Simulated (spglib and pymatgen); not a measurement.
Space group I4/m (No. 87); a = b = 6.671 Å, c = 4.169 Å, α = β = γ = 90.00°

```json
[
 {"atom": "Lu", "site": "2a", "symmetry": "4/m..", "x": "0.0000", "y": "0.0000", "z": "0.0000"},
 {"atom": "Ag", "site": "8h", "symmetry": "m..", "x": "0.1972", "y": "0.4018", "z": "0.0000"}
]
```

Describe the stacking of atomic layers parallel to (100) and the surface mesh of an ideal cut.

Surface mesh 4.169 Å × 6.671 Å, angle 90.0°, area 27.81 Å². The stacking repeats (up to a lateral shift) every 3.335 Å. Layers (atoms within 0.1 Å grouped), per mesh:

```json
[
 {"layer": "1", "height (Å)": "0.00", "atoms": "Ag", "gap to next (Å)": "0.66"},
 {"layer": "2", "height (Å)": "0.66", "atoms": "Ag", "gap to next (Å)": "0.66"},
 {"layer": "3", "height (Å)": "1.32", "atoms": "Lu", "gap to next (Å)": "0.66"},
 {"layer": "4", "height (Å)": "1.97", "atoms": "Ag", "gap to next (Å)": "0.66"},
 {"layer": "5", "height (Å)": "2.63", "atoms": "Ag", "gap to next (Å)": "0.70"}
]
```

The structure is the DFT-relaxed one (GGA, GGA+U or r2SCAN) of Materials Project entry mp-568953. By spglib and pymatgen, symprec 0.01 Å.
